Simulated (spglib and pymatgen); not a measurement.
**BaSrMnWO₆: one structure**

An unreduced description of a crystal follows.

```
CELL_PARAMETERS angstrom
      4.12971     4.12971     0.00000
     -4.12971     4.12971     0.00000
      4.12971     8.25942     4.12971
ATOMIC_POSITIONS crystal
  Ba 0.96120 0.87817 0.73447
  Mn 0.71120 0.62817 0.23447
  O  0.44779 0.89158 0.23447
  O  0.92097 0.36476 0.76129
  O  0.44779 0.36476 0.23447
  O  0.50143 0.89158 0.70765
  O  0.97461 0.89158 0.23447
  O  0.97461 0.36476 0.23447
  Sr 0.46120 0.37817 0.73447
  W  0.21120 0.12817 0.23447
```

Problem. Find the space group, the conventional cell and the occupied Wyckoff positions.

Solution. Cubic, point group -43m, Pearson symbol cF40; the primitive cell holds 10 atoms. Sites, in one of the equivalent choices of origin:

Space group F-43m (No. 216); a = 8.259 Å, b = 8.259 Å, c = 8.259 Å, α = 90.00°, β = 90.00°, γ = 90.00°

```
atom  site  symmetry       x       y       z
----  ----  --------  ------  ------  ------
Ba      4c      -43m  0.2500  0.2500  0.2500
Sr      4d      -43m  0.7500  0.7500  0.7500
Mn      4a      -43m  0.0000  0.0000  0.0000
W       4b      -43m  0.5000  0.5000  0.5000
O      24f      2.mm  0.0000  0.0000  0.2634
```

Coordinates from mp-1519441 of the Materials Project (computed, not measured). Worked out with spglib and pymatgen to 0.01 Å.
